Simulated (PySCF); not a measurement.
Gas-phase reaction: BH2F + 2 BF ⇌ 2 BH + BF3

Energies from PySCF, thermal terms from the rigid-rotor harmonic-oscillator model, ideal gas at 1 bar. † marks an energy on the PBE0/def2-TZVP geometry and frequencies. MP2 freezes the core. All species are closed-shell singlets. BH2F: computed as isolated molecules; such fragments, hydroxides, amides, oligomers or adducts are transient or little studied in the gas. MP2 isn't extrapolated to the basis-set limit.

MP2/def2-SVP† gives ΔH°(298 K) = 283 kJ.

Task: What do LDA/def2-TZVP†, PBE0/def2-QZVP†, BLYP/def2-TZVP† give?

Result: LDA/def2-TZVP†: 317 kJ; PBE0/def2-QZVP†: 294 kJ; BLYP/def2-TZVP†: 303 kJ. For scale, ΔH°(298 K) is 283 kJ at this level, 296 kJ at ωB97M-V/def2-TZVP†, and runs from 236 to 317 kJ over the 20 levels computed.
